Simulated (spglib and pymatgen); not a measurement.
## Sc6C2I11: a form to analyse

This cell was written in a non-standard basis with a shifted origin.

```cif
data_C4I22Sc12
_chemical_formula_sum 'C4 I22 Sc12'
_space_group_name_H-M_alt 'P 1'
_space_group_IT_number 1
_cell_length_a 16.06750
_cell_length_b 20.00422
_cell_length_c 9.23614
_cell_angle_alpha 62.594
_cell_angle_beta 143.118
_cell_angle_gamma 134.327
loop_
_space_group_symop_operation_xyz
  'x, y, z'
loop_
_atom_site_label
_atom_site_type_symbol
_atom_site_fract_x
_atom_site_fract_y
_atom_site_fract_z
_atom_site_occupancy
C1 C 0.82774 0.53497 0.29777 1
C2 C 0.00504 0.59517 0.53407 1
C3 C 0.11794 0.13217 0.85657 1
C4 C 0.94064 0.07197 0.62027 1
I1 I 0.02204 0.43877 0.40197 1
I2 I 0.39514 0.06227 0.38607 1
I3 I 0.54884 0.94327 0.42617 1
I4 I 0.15174 0.98587 0.73987 1
I5 I 0.28624 0.85407 0.75007 1
I6 I 0.65944 0.81307 0.40427 1
I7 I 0.53244 0.27097 0.07247 1
I8 I 0.92364 0.22837 0.75237 1
I9 I 0.67464 0.14787 0.09207 1
I10 I 0.16984 0.31067 0.44227 1
I11 I 0.77584 0.35647 0.71207 1
I12 I 0.79394 0.68127 0.41447 1
I13 I 0.67524 0.48237 0.75997 1
I14 I 0.79364 0.02657 0.08267 1
I15 I 0.55054 0.60487 0.76827 1
I16 I 0.03534 0.76507 0.09557 1
I17 I 0.41324 0.39617 0.08187 1
I18 I 0.15204 0.64057 0.07167 1
I19 I 0.27104 0.51927 0.06227 1
I20 I 0.39684 0.72387 0.72817 1
I21 I 0.27044 0.18477 0.39437 1
I22 I 0.91034 0.90207 0.05877 1
Sc1 Sc 0.93054 0.06897 0.86537 1
Sc2 Sc 0.26714 0.68157 0.88147 1
Sc3 Sc 0.67854 0.98557 0.27287 1
Sc4 Sc 0.57184 0.45377 0.94447 1
Sc5 Sc 0.92504 0.44327 0.55117 1
Sc6 Sc 0.01514 0.59817 0.28897 1
Sc7 Sc 0.83084 0.53717 0.55697 1
Sc8 Sc 0.03424 0.97827 0.87007 1
Sc9 Sc 0.37384 0.21337 0.20987 1
Sc10 Sc 0.02064 0.22387 0.60317 1
Sc11 Sc 0.91144 0.68887 0.28427 1
Sc12 Sc 0.11484 0.12997 0.59737 1
```

### Question
Reduce this cell to its standard setting and name the space group.

### Answer
Triclinic, point group -1, Pearson symbol aP38; the primitive cell holds 38 atoms. Sites, in one of the equivalent choices of origin:

Space group P-1 (No. 2); a = 9.236 Å, b = 10.299 Å, c = 14.462 Å, α = 90.03°, β = 104.59°, γ = 110.55°

```csv
atom,site,symmetry,x,y,z
Sc,2i,1,0.3885,0.4788,0.1202
Sc,2i,1,0.4341,0.7777,0.2646
Sc,2i,1,0.3762,0.4167,0.6447
Sc,2i,1,0.1746,0.3456,0.7964
Sc,2i,1,0.3685,0.1575,0.8903
Sc,2i,1,0.1420,0.0537,0.6520
C,2i,1,0.5671,0.6535,0.2014
C,2i,1,0.3137,0.2294,0.7384
I,2i,1,0.3847,0.3064,0.2713
I,2i,1,0.1292,0.5536,0.1488
I,2i,1,0.6269,0.3778,0.0626
I,2i,1,0.1200,0.2071,0.4795
I,2i,1,0.6173,0.0337,0.3903
I,2i,1,0.1223,0.8722,0.3070
I,2i,1,0.1361,0.5266,0.6523
I,2i,1,0.3874,0.6310,0.4315
I,2i,1,0.1452,0.2199,0.9771
I,2i,1,0.3808,0.9440,0.1052
I,2i,1,0.8726,0.1125,0.1857
```

Structure: Materials Project mp-541102, relaxed with DFT. By spglib and pymatgen, symprec 0.01 Å.
